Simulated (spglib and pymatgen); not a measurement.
Ba₃Cr₂O₈ structure problem

```
CELL_PARAMETERS angstrom
      5.84631     0.00000     0.00000
     -2.92168     5.06571     0.00000
     -0.01249    -3.35054    14.43491
ATOMIC_POSITIONS crystal
  Ba 0.01090 0.02450 0.00010
  Ba 0.52340 0.02000 0.50000
  Ba 0.39840 0.79500 0.19060
  Ba 0.89670 0.79420 0.69060
  Ba 0.10460 0.20690 0.30940
  Ba 0.60290 0.20630 0.80940
  Cr 0.79810 0.59450 0.38950
  Cr 0.70410 0.40870 0.11040
  Cr 0.29710 0.59420 0.88960
  Cr 0.20440 0.40780 0.61040
  O  0.32060 0.64220 0.00760
  O  0.81000 0.64660 0.50740
  O  0.13540 0.30600 0.49250
  O  0.65240 0.29840 0.99250
  O  0.38460 0.27880 0.65100
  O  0.88260 0.27940 0.15250
  O  0.89840 0.27750 0.65360
  O  0.39660 0.28170 0.15230
  O  0.38330 0.75660 0.65030
  O  0.87720 0.75720 0.15010
  O  0.60570 0.73300 0.84910
  O  0.10810 0.73320 0.35040
  O  0.12710 0.73350 0.84950
  O  0.62940 0.73330 0.34760
  O  0.12380 0.24510 0.84660
  O  0.62440 0.24540 0.34720
```

Problem. Convert this structure to an XYZ file.

Solution. 
```xyz
26
Lattice="5.8463 0.0000 0.0000 -2.9217 5.0657 0.0000 -0.0125 -3.3505 14.4349" Properties=species:S:1:pos:R:3 pbc="T T T"
Ba    -0.0079     0.1238     0.0014
Ba     2.9953    -1.5740     7.2175
Ba     0.0041     3.3886     2.7513
Ba     2.9134     1.7093     9.9688
Ba     0.0032     0.0114     4.4662
Ba     2.9119    -1.6669    11.6836
Cr     2.9241     1.7065     5.6224
Cr     2.9209     1.7005     1.5936
Cr    -0.0102     0.0294    12.8413
Cr    -0.0041     0.0206     8.8111
O     -0.0021     3.2277     0.1097
O      2.8400     1.5754     7.3243
O     -0.1086    -0.1000     7.1092
O      2.9299    -1.8138    14.3267
O      1.4258    -0.7689     9.3971
O      4.3417     0.9044     2.2013
O      4.4334    -0.7842     9.4347
O      1.4937     0.9167     2.1984
O      0.0222     1.6539     9.3870
O      2.9142     3.3328     2.1667
O      1.3889     0.8682    12.2567
O     -1.5146     2.5401     5.0580
O     -1.4106     0.8694    12.2625
O      1.5329     2.5500     5.0176
O     -0.0029    -1.5950    12.2206
O      2.9291     0.0798     5.0118
```

Structure: Materials Project mp-1281162, relaxed with DFT. By spglib and pymatgen, symprec 0.01 Å.
